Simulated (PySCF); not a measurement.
C₄H₈O₂, charge -1, doublet, at a GFN2-xTB geometry (a state made from the parent by changing its charge; the spin is typed, not shown lowest) (in this run its highest filled SCF level lies above zero, so its values depend strongly on the basis, on diffuse functions most of all); PySCF with HF/STO-3G.

The PySCF input:
```python
from pyscf import gto, scf

mol = gto.M(
    atom='''
C     2.018566   -0.975553   -0.247857
C     1.371323    0.414008   -0.145058
O     0.139002    0.480805   -0.775635
C    -1.039960    0.469898    0.156672
C    -1.972761   -0.645311   -0.306493
O    -0.813090    0.682527    1.404234
H     1.369887   -1.709579    0.224018
H     2.152941   -1.253025   -1.293242
H     2.988803   -0.983644    0.251236
H     1.220405    0.669281    0.918793
H     2.047183    1.162009   -0.598350
H    -2.933931   -0.536881    0.198288
H    -1.591866   -1.660113   -0.088147
H    -2.123722   -0.572958   -1.384964
''',
    basis='sto-3g',
    charge=-1,
    spin=1,
    verbose=4,
)

mf = scf.UHF(mol)
mf.DIIS = scf.ADIIS
mf.kernel()
```

What the program printed (banner, timings and long lists left out):

```
PySCF version 2.14.0

[INPUT] verbose = 4
[INPUT] num. atoms = 14
[INPUT] num. electrons = 49
[INPUT] charge = -1
[INPUT] spin (= nelec alpha-beta = 2S) = 1
[INPUT] symmetry False subgroup None
[INPUT] Mole.unit = angstrom
[INPUT] Symbol           X                Y                Z      unit          X                Y                Z       unit  Magmom
[INPUT]  1 C      2.018566000000  -0.975553000000  -0.247857000000 AA    3.814536904359  -1.843527989998  -0.468381848056 Bohr   0.0
[INPUT]  2 C      1.371323000000   0.414008000000  -0.145058000000 AA    2.591424898317   0.782361733379  -0.274119892177 Bohr   0.0
[INPUT]  3 O      0.139002000000   0.480805000000  -0.775635000000 AA    0.262675710767   0.908589769322  -1.465737722627 Bohr   0.0
[INPUT]  4 C     -1.039960000000   0.469898000000   0.156672000000 AA   -1.965239580503   0.887978526481   0.296067171388 Bohr   0.0
[INPUT]  5 C     -1.972761000000  -0.645311000000  -0.306493000000 AA   -3.727977999223  -1.219461055169  -0.579187829096 Bohr   0.0
[INPUT]  6 O     -0.813090000000   0.682527000000   1.404234000000 AA   -1.536517414623   1.289789102621   2.653617674802 Bohr   0.0
[INPUT]  7 H      1.369887000000  -1.709579000000   0.224018000000 AA    2.588711251602  -3.230636098308   0.423332666973 Bohr   0.0
[INPUT]  8 H      2.152941000000  -1.253025000000  -1.293242000000 AA    4.068468852347  -2.367874077233  -2.443873192785 Bohr   0.0
[INPUT]  9 H      2.988803000000  -0.983644000000   0.251236000000 AA    5.648019110278  -1.858817764072   0.474767232631 Bohr   0.0
[INPUT] 10 H      1.220405000000   0.669281000000   0.918793000000 AA    2.306231211050   1.264757790375   1.736267135168 Bohr   0.0
[INPUT] 11 H      2.047183000000   1.162009000000  -0.598350000000 AA    3.868615196865   2.195878764280  -1.130717626634 Bohr   0.0
[INPUT] 12 H     -2.933931000000  -0.536881000000   0.198288000000 AA   -5.544326058371  -1.014558051483   0.374710013788 Bohr   0.0
[INPUT] 13 H     -1.591866000000  -1.660113000000  -0.088147000000 AA   -3.008190767007  -3.137158905830  -0.166573688702 Bohr   0.0
[INPUT] 14 H     -2.123722000000  -0.572958000000  -1.384964000000 AA   -4.013252944714  -1.082733700879  -2.617202652382 Bohr   0.0

nuclear repulsion = 242.153786333031
number of shells = 26
number of NR pGTOs = 114
number of NR cGTOs = 38
basis = sto-3g
ecp = {}

******** <class 'pyscf.scf.uhf.UHF'> ********
method = UHF
initial guess = minao
damping factor = 0
level_shift factor = 0
DIIS = <class 'pyscf.scf.diis.ADIIS'>
diis_start_cycle = 1
diis_space = 8
diis_damp = 0
SCF conv_tol = 1e-09
SCF conv_tol_grad = None
SCF max_cycles = 50
direct_scf = True
direct_scf_tol = 1e-13
number electrons alpha = 25  beta = 24
Set gradient conv threshold to 3.16228e-05
init E= -302.627859030912

cycle= 1 E= -301.551958595744  delta_E= 1.08  |g|= 0.467  |ddm|= 3.26
cycle= 2 E= -301.719561720191  delta_E= -0.168  |g|= 0.178  |ddm|= 0.878
cycle= 3 E= -301.738960931006  delta_E= -0.0194  |g|= 0.0709  |ddm|= 0.326
cycle= 4 E= -301.743380461167  delta_E= -0.00442  |g|= 0.0406  |ddm|= 0.141
cycle= 5 E= -301.744910432394  delta_E= -0.00153  |g|= 0.0193  |ddm|= 0.0799
cycle= 6 E= -301.745674485595  delta_E= -0.000764  |g|= 0.0164  |ddm|= 0.045
cycle= 7 E= -301.746136528717  delta_E= -0.000462  |g|= 0.011  |ddm|= 0.0342
cycle= 8 E= -301.74644265445  delta_E= -0.000306  |g|= 0.00987  |ddm|= 0.0257
cycle= 9 E= -301.746651555604  delta_E= -0.000209  |g|= 0.00779  |ddm|= 0.0214
cycle= 10 E= -301.746795923791  delta_E= -0.000144  |g|= 0.00668  |ddm|= 0.0174
cycle= 11 E= -301.74689611865  delta_E= -0.0001  |g|= 0.0055  |ddm|= 0.0146
cycle= 12 E= -301.746965798682  delta_E= -6.97e-05  |g|= 0.00463  |ddm|= 0.0121
cycle= 13 E= -301.747014292754  delta_E= -4.85e-05  |g|= 0.00385  |ddm|= 0.0101
cycle= 14 E= -301.747048051783  delta_E= -3.38e-05  |g|= 0.00322  |ddm|= 0.00839
cycle= 15 E= -301.747071552662  delta_E= -2.35e-05  |g|= 0.00269  |ddm|= 0.007
cycle= 16 E= -301.747087910193  delta_E= -1.64e-05  |g|= 0.00224  |ddm|= 0.00583
cycle= 17 E= -301.747099293306  delta_E= -1.14e-05  |g|= 0.00187  |ddm|= 0.00486
cycle= 18 E= -301.747107212944  delta_E= -7.92e-06  |g|= 0.00156  |ddm|= 0.00405
cycle= 19 E= -301.747112721665  delta_E= -5.51e-06  |g|= 0.0013  |ddm|= 0.00338
cycle= 20 E= -301.74711655259  delta_E= -3.83e-06  |g|= 0.00109  |ddm|= 0.00282
cycle= 21 E= -301.747119216217  delta_E= -2.66e-06  |g|= 0.000907  |ddm|= 0.00235
cycle= 22 E= -301.747121067913  delta_E= -1.85e-06  |g|= 0.000756  |ddm|= 0.00196
cycle= 23 E= -301.74712235499  delta_E= -1.29e-06  |g|= 0.000631  |ddm|= 0.00163
cycle= 24 E= -301.747123249501  delta_E= -8.95e-07  |g|= 0.000526  |ddm|= 0.00136
cycle= 25 E= -301.74712387112  delta_E= -6.22e-07  |g|= 0.000438  |ddm|= 0.00113
cycle= 26 E= -301.747124303065  delta_E= -4.32e-07  |g|= 0.000365  |ddm|= 0.000945
cycle= 27 E= -301.74712460319  delta_E= -3e-07  |g|= 0.000305  |ddm|= 0.000787
cycle= 28 E= -301.747124811715  delta_E= -2.09e-07  |g|= 0.000254  |ddm|= 0.000656
cycle= 29 E= -301.747124956592  delta_E= -1.45e-07  |g|= 0.000212  |ddm|= 0.000547
cycle= 30 E= -301.747125057243  delta_E= -1.01e-07  |g|= 0.000176  |ddm|= 0.000456
cycle= 31 E= -301.747125127169  delta_E= -6.99e-08  |g|= 0.000147  |ddm|= 0.00038
cycle= 32 E= -301.747125175748  delta_E= -4.86e-08  |g|= 0.000123  |ddm|= 0.000317
cycle= 33 E= -301.747125209498  delta_E= -3.38e-08  |g|= 0.000102  |ddm|= 0.000264
cycle= 34 E= -301.747125232945  delta_E= -2.34e-08  |g|= 8.52e-05  |ddm|= 0.00022
cycle= 35 E= -301.747125249221  delta_E= -1.63e-08  |g|= 7.1e-05  |ddm|= 0.000183
cycle= 36 E= -301.747125260534  delta_E= -1.13e-08  |g|= 5.92e-05  |ddm|= 0.000153
cycle= 37 E= -301.747125268396  delta_E= -7.86e-09  |g|= 4.93e-05  |ddm|= 0.000127
cycle= 38 E= -301.74712527386  delta_E= -5.46e-09  |g|= 4.11e-05  |ddm|= 0.000106
cycle= 39 E= -301.747125277657  delta_E= -3.8e-09  |g|= 3.43e-05  |ddm|= 8.86e-05
cycle= 40 E= -301.74712527895  delta_E= -1.29e-09  |g|= 3.16e-05  |ddm|= 3.45e-05
cycle= 41 E= -301.747125280784  delta_E= -1.83e-09  |g|= 2.74e-05  |ddm|= 5.46e-05
cycle= 42 E= -301.747125281488  delta_E= -7.04e-10  |g|= 2.56e-05  |ddm|= 2.33e-05
Extra cycle  E= -301.747125282957  delta_E= -1.47e-09  |g|= 2.13e-05  |ddm|= 5.51e-05
converged SCF energy = -301.747125282957  <S^2> = 0.75853626  2S+1 = 2.0085181
```
